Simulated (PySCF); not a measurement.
Gas-phase reaction: 2 SiO2 + 4 HO2 + (H2SiO)3 = 5 SiO(OH)2

Method: PySCF energies plus ideal-gas RRHO corrections (1 bar). † marks an energy on the PBE0/def2-TZVP geometry and frequencies; other levels use their own. MP2 freezes the core. Open shells (unrestricted): HO2 (multiplicity 2); the rest are closed-shell singlets. (H2SiO)3, SiO(OH)2: computed as isolated molecules; such fragments, hydroxides, amides, oligomers or adducts are transient or little studied in the gas. MP2 isn't extrapolated to the basis-set limit; its ΔH°(298 K) is -2247.8 kJ in def2-SVP and -2497.2 kJ in def2-TZVPP. The harmonic model lacks anharmonicity and excited electronic states, which grow with temperature; levels with a mode under 35 cm⁻¹ are left out. Internal rotation in SiO(OH)2 is treated as a harmonic vibration of one conformer, which makes the entropy rough. Soft modes under 120 cm⁻¹ make the harmonic entropy rough for (H2SiO)3.

```json
[
 {"level": "BLYP/def2-TZVP†", "ΔE electronic, kJ": "-2145", "ΔH°(298 K), kJ": "-2087", "ΔS°(298 K), J/K": "-270", "ΔG°(800 K), kJ": "-1879"},
 {"level": "HF/def2-TZVP†", "ΔE electronic, kJ": "-2140", "ΔH°(298 K), kJ": "-2082", "ΔS°(298 K), J/K": "-270", "ΔG°(800 K), kJ": "-1874"},
 {"level": "MP2/def2-TZVPP†", "ΔE electronic, kJ": "-2555", "ΔH°(298 K), kJ": "-2497", "ΔS°(298 K), J/K": "-270", "ΔG°(800 K), kJ": "-2289"},
 {"level": "PBE/def2-SVP", "ΔE electronic, kJ": "-2015", "ΔH°(298 K), kJ": "-1958", "ΔS°(298 K), J/K": "-267", "ΔG°(800 K), kJ": "-1753"},
 {"level": "PBE/def2-TZVP†", "ΔE electronic, kJ": "-2173", "ΔH°(298 K), kJ": "-2115", "ΔS°(298 K), J/K": "-270", "ΔG°(800 K), kJ": "-1907"},
 {"level": "PBE0/def2-SVP†", "ΔE electronic, kJ": "-2091", "ΔH°(298 K), kJ": "-2033", "ΔS°(298 K), J/K": "-270", "ΔG°(800 K), kJ": "-1825"},
 {"level": "PBE0/def2-TZVP", "ΔE electronic, kJ": "-2245", "ΔH°(298 K), kJ": "-2187", "ΔS°(298 K), J/K": "-270", "ΔG°(800 K), kJ": "-1979"},
 {"level": "LDA/def2-TZVP†", "ΔE electronic, kJ": "-2383", "ΔH°(298 K), kJ": "-2325", "ΔS°(298 K), J/K": "-270", "ΔG°(800 K), kJ": "-2117"},
 {"level": "ωB97M-V/def2-TZVP†", "ΔE electronic, kJ": "-2314", "ΔH°(298 K), kJ": "-2256", "ΔS°(298 K), J/K": "-270", "ΔG°(800 K), kJ": "-2048"},
 {"level": "ωB97X-V/def2-TZVP†", "ΔE electronic, kJ": "-2239", "ΔH°(298 K), kJ": "-2181", "ΔS°(298 K), J/K": "-270", "ΔG°(800 K), kJ": "-1973"}
]
```
ΔH° is lowest at MP2/def2-TZVPP† and highest at PBE/def2-SVP. No reference value is set beside these.
